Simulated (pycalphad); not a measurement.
Source of the numbers: pycalphad with the COST 507 light-alloy database (1999); pressure 1 atm. These are 1990s assessments: newer ones move some temperatures and phases.

Molar enthalpy of Zn-68.5Sn (at.%) in equilibrium (SER reference):

```json
[
 {"T (K)": "900", "H (kJ/mol)": "26.46", "phases": "LIQUID"},
 {"T (K)": "870", "H (kJ/mol)": "25.63", "phases": "LIQUID"},
 {"T (K)": "840", "H (kJ/mol)": "24.81", "phases": "LIQUID"},
 {"T (K)": "810", "H (kJ/mol)": "23.99", "phases": "LIQUID"},
 {"T (K)": "780", "H (kJ/mol)": "23.16", "phases": "LIQUID"},
 {"T (K)": "750", "H (kJ/mol)": "22.34", "phases": "LIQUID"},
 {"T (K)": "720", "H (kJ/mol)": "21.51", "phases": "LIQUID"},
 {"T (K)": "690", "H (kJ/mol)": "20.69", "phases": "LIQUID"},
 {"T (K)": "660", "H (kJ/mol)": "19.86", "phases": "LIQUID"},
 {"T (K)": "630", "H (kJ/mol)": "19.05", "phases": "LIQUID"},
 {"T (K)": "600", "H (kJ/mol)": "18.24", "phases": "LIQUID"},
 {"T (K)": "570", "H (kJ/mol)": "17.43", "phases": "LIQUID"},
 {"T (K)": "560", "H (kJ/mol)": "17.16", "phases": "LIQUID"},
 {"T (K)": "540", "H (kJ/mol)": "15.84", "phases": "LIQUID + HCP_ZN"},
 {"T (K)": "510", "H (kJ/mol)": "13.72", "phases": "LIQUID + HCP_ZN"},
 {"T (K)": "480", "H (kJ/mol)": "11.94", "phases": "LIQUID + HCP_ZN"},
 {"T (K)": "470", "H (kJ/mol)": "4.82", "phases": "BCT_A5 + HCP_ZN"},
 {"T (K)": "460", "H (kJ/mol)": "4.52", "phases": "BCT_A5 + HCP_ZN"},
 {"T (K)": "450", "H (kJ/mol)": "4.23", "phases": "BCT_A5 + HCP_ZN"},
 {"T (K)": "420", "H (kJ/mol)": "3.37", "phases": "BCT_A5 + HCP_ZN"},
 {"T (K)": "390", "H (kJ/mol)": "2.52", "phases": "BCT_A5 + HCP_ZN"},
 {"T (K)": "360", "H (kJ/mol)": "1.68", "phases": "BCT_A5 + HCP_ZN"},
 {"T (K)": "330", "H (kJ/mol)": "0.86", "phases": "BCT_A5 + HCP_ZN"},
 {"T (K)": "300", "H (kJ/mol)": "0.06", "phases": "BCT_A5 + HCP_ZN"}
]
```

Cooling from 560 K to 470 K, across the freezing range, releases 12.3 kJ/mol, or 121 J/g. The slope is 27 J/(mol K) in the liquid and 29 J/(mol K) just below the solidus, where it includes any heat of precipitation. Liquidus 554 K, solidus 472 K. Changes were sought between steps of 10 K, so a narrower field can be missed.

HCP_ZN is hcp (Zn); BCT_A5 is bct (Sn).
